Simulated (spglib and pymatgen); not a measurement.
Space group P2₁/c (No. 14); a = 6.7809 Å, b = 7.8680 Å, c = 11.0825 Å, α = γ = 90.00°, β = 122.37°

```csv
atom,site,symmetry,x,y,z
Ba,4e,1,0.3566,0.8557,0.1050
Ba,4e,1,0.0362,0.0484,0.3181
H,4e,1,0.4277,0.4576,0.1165
H,4e,1,0.1977,0.3503,0.4770
H,4e,1,0.1834,0.2728,0.1198
H,4e,1,0.5383,0.2380,0.0930
O,4e,1,0.2970,0.5051,0.1191
O,4e,1,0.2649,0.3607,0.4175
O,4e,1,0.1144,0.1600,0.1062
O,4e,1,0.6851,0.2954,0.1589
```

Decompose the zone-centre vibrations into irreducible representations and say which are IR or Raman active.

Point group 2/m, 40 atoms in the primitive cell, 120 modes. Γ = 30Ag + 30Bg + 30Au + 30Bu. Acoustic: Au + 2Bu. IR active: 29Au + 28Bu. Raman active: 30Ag + 30Bg. Silent: none. (Labels as in phonopy's character tables, standard setting.)

State what symmetry allows for the dielectric, piezoelectric and elastic tensors.


- Point group: 2/m
- Centre of inversion: yes
- Chiral (Sohncke) group: no
- Spontaneous polarisation: forbidden
- Dielectric tensor: 4 independent; non-zero ε11, ε22, ε33, ε13
- Piezoelectric tensor: all zero
- Elastic tensor: 13 independent; non-zero C11, C12, C13, C15, C22, C23, C25, C33, C35, C44, C46, C55, C66

(Cartesian frame: b along y, a along x; Voigt indices.)

Coordinates from mp-626973 of the Materials Project (computed, not measured). By spglib and pymatgen, symprec 0.01 Å.
